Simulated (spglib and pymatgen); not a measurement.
```cif
data_Ag20Zn32
_chemical_formula_sum 'Zn32 Ag20'
_space_group_name_H-M_alt 'I-43m'
_space_group_IT_number 217
_space_group_name_Hall 'I -4 2 3'
_cell_length_a 9.29416
_cell_length_b 9.29416
_cell_length_c 9.29416
_cell_angle_alpha 90.000
_cell_angle_beta 90.000
_cell_angle_gamma 90.000
loop_
_atom_site_label
_atom_site_type_symbol
_atom_site_symmetry_multiplicity
_atom_site_Wyckoff_symbol
_atom_site_fract_x
_atom_site_fract_y
_atom_site_fract_z
_atom_site_occupancy
Zn1 Zn 24 g 0.18538 0.18538 0.47056 1
Zn2 Zn 8 c 0.39041 0.39041 0.39041 1
Ag1 Ag 12 e 0.00000 0.00000 0.35370 1
Ag2 Ag 8 c 0.17961 0.17961 0.17961 1
```

Compute the powder pattern for Fe Kα radiation (λ = 1.93735 Å).

Simulated powder pattern, Fe Kα, λ = 1.93735 Å (kinematic, ideal powder, no thermal factors, no anomalous dispersion; the 30 strongest lines at most, above 1 %, up to 2θ = 90°):

```json
[
 {"2θ (°)": "29.58", "d (Å)": "3.794", "I/Imax (%)": "9.3", "hkl": "(211)"},
 {"2θ (°)": "42.33", "d (Å)": "2.683", "I/Imax (%)": "1.5", "hkl": "(222)"},
 {"2θ (°)": "45.91", "d (Å)": "2.484", "I/Imax (%)": "2.8", "hkl": "(321)"},
 {"2θ (°)": "52.49", "d (Å)": "2.191", "I/Imax (%)": "100", "hkl": "(330)+(411)"},
 {"2θ (°)": "55.56", "d (Å)": "2.078", "I/Imax (%)": "1.0", "hkl": "(420)"},
 {"2θ (°)": "58.53", "d (Å)": "1.982", "I/Imax (%)": "2.4", "hkl": "(332)"},
 {"2θ (°)": "61.41", "d (Å)": "1.897", "I/Imax (%)": "4.0", "hkl": "(422)"},
 {"2θ (°)": "77.41", "d (Å)": "1.549", "I/Imax (%)": "11", "hkl": "(600)+(442)"},
 {"2θ (°)": "79.95", "d (Å)": "1.508", "I/Imax (%)": "2.4", "hkl": "(532)+(611)"},
 {"2θ (°)": "89.96", "d (Å)": "1.370", "I/Imax (%)": "1.9", "hkl": "(631)"}
]
```

Coordinates from mp-30361 of the Materials Project (computed, not measured). Worked out with spglib and pymatgen to 0.01 Å.
